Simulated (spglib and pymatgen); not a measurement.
```cif
data_Bi16F64K16
_chemical_formula_sum 'K16 Bi16 F64'
_space_group_name_H-M_alt 'Fd-3m :1'
_space_group_IT_number 227
_space_group_name_Hall 'F 4d 2 3 -1d'
_cell_length_a 11.84509
_cell_length_b 11.84509
_cell_length_c 11.84509
_cell_angle_alpha 90.000
_cell_angle_beta 90.000
_cell_angle_gamma 90.000
loop_
_atom_site_label
_atom_site_type_symbol
_atom_site_symmetry_multiplicity
_atom_site_Wyckoff_symbol
_atom_site_fract_x
_atom_site_fract_y
_atom_site_fract_z
_atom_site_occupancy
K1 K 16 c 0.12500 0.12500 0.12500 1
Bi1 Bi 16 d 0.62500 0.62500 0.62500 1
F1 F 8 a 0.00000 0.00000 0.00000 1
F2 F 48 f 0.00000 0.00000 0.28180 1
F3 F 8 b 0.50000 0.50000 0.50000 1
```

Q: Treat the ions as point charges K +1, Bi +3, F -1: what are the Madelung potentials and the lattice sum per formula unit?

A: Ewald energy -65.36 eV per KBiF4 (-6306 kJ/mol). Potentials: K (16c) -11.76 V, Bi (16d) -25.26 V, F (8a) 6.23 V, F (48f) 11.24 V, F (8b) 12.67 V (zero of potential: the cell average). This is the point-charge term alone, without repulsion, polarisation or covalency.

The structure is the DFT-relaxed one (GGA, GGA+U or r2SCAN) of Materials Project entry mp-581857. Worked out with spglib and pymatgen to 0.01 Å.
